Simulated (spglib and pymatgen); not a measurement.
Total pair distribution g(r) of the ideal crystal, all pairs weighted alike, broadened by a Gaussian of σ = 0.08 Å:

```csv
r (Å),g(r)
2.1,0.00
2.2,0.12
2.3,1.59
2.4,4.94
2.5,4.05
2.6,0.99
2.7,0.07
2.8,0.00
2.9,0.12
3.0,1.03
3.1,1.80
3.2,0.68
3.3,0.19
3.4,0.37
3.5,0.22
3.6,0.26
3.7,1.45
3.8,2.35
3.9,1.30
4.0,0.57
4.1,0.38
4.2,1.16
4.3,1.46
4.4,0.99
4.5,1.12
4.6,1.15
4.7,1.60
4.8,2.10
4.9,1.84
5.0,1.46
5.1,0.64
5.2,0.56
5.3,0.53
5.4,0.12
5.5,0.06
5.6,0.45
5.7,0.83
5.8,0.73
5.9,0.92
6.0,0.97
```

Task: Pick the candidate that matches the pair distribution.
A. V2O5, Pnma (No. 62), a = 9.9843 Å, b = 3.5724 Å, c = 9.9715 Å, α = β = γ = 90.00°
B. La2O3, Ia-3 (No. 206), a = b = c = 11.3602 Å, α = β = γ = 90.00°
C. TiO2, Pbca (No. 61), a = 5.1491 Å, b = 9.1942 Å, c = 5.4591 Å, α = β = γ = 90.00°
D. In2O3, Pbca (No. 61), a = 5.5275 Å, b = 5.7045 Å, c = 15.9700 Å, α = β = γ = 90.00°

Result: B, La2O3, Ia-3 (No. 206), a = b = c = 11.3602 Å, α = β = γ = 90.00°

Other candidates: In2O3, DFT-relaxed, Materials Project mp-1194571; TiO2, DFT-relaxed, Materials Project mp-1840; V2O5, DFT-relaxed, Materials Project mp-25288.

Structure: Materials Project mp-2292, relaxed with DFT. By spglib and pymatgen, symprec 0.01 Å.
